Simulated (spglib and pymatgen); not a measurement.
MgAgF3 structure problem

Data:

```yaml
crystal:
  lattice:
    - [2.75754, 1.59207, 4.51643]
    - [-2.75754, 1.59207, 4.51643]
    - [0.00000, -3.18413, 4.51643]
  atoms:
    - { symbol: Mg, position: [0.00000, 0.00000, 0.00000] }
    - { symbol: Mg, position: [0.50000, 0.50000, 0.50000] }
    - { symbol: Ag, position: [0.25000, 0.25000, 0.25000] }
    - { symbol: Ag, position: [0.75000, 0.75000, 0.75000] }
    - { symbol: F, position: [0.81158, 0.25000, 0.68842] }
    - { symbol: F, position: [0.18842, 0.75000, 0.31158] }
    - { symbol: F, position: [0.68842, 0.81158, 0.25000] }
    - { symbol: F, position: [0.31158, 0.18842, 0.75000] }
    - { symbol: F, position: [0.25000, 0.68842, 0.81158] }
    - { symbol: F, position: [0.75000, 0.31158, 0.18842] }
```

Reduce this cell to its standard setting and name the space group.

Trigonal, point group -3m, Pearson symbol hR10; the primitive cell holds 10 atoms. Sites, in one of the equivalent choices of origin:

Space group R-3c, hexagonal axes (No. 167); a = b = 5.515 Å, c = 13.549 Å, α = β = 90.00°, γ = 120.00°

| atom | site | symmetry | x | y | z |
|---|---|---|---|---|---|
| Mg | 6b | -3. | 0.0000 | 0.0000 | 0.0000 |
| Ag | 6a | 32 | 0.0000 | 0.0000 | 0.2500 |
| F | 18e | .2 | 0.4384 | 0.4384 | 0.2500 |

Structure: Materials Project mp-998418, relaxed with DFT. Worked out with spglib and pymatgen to 0.01 Å.
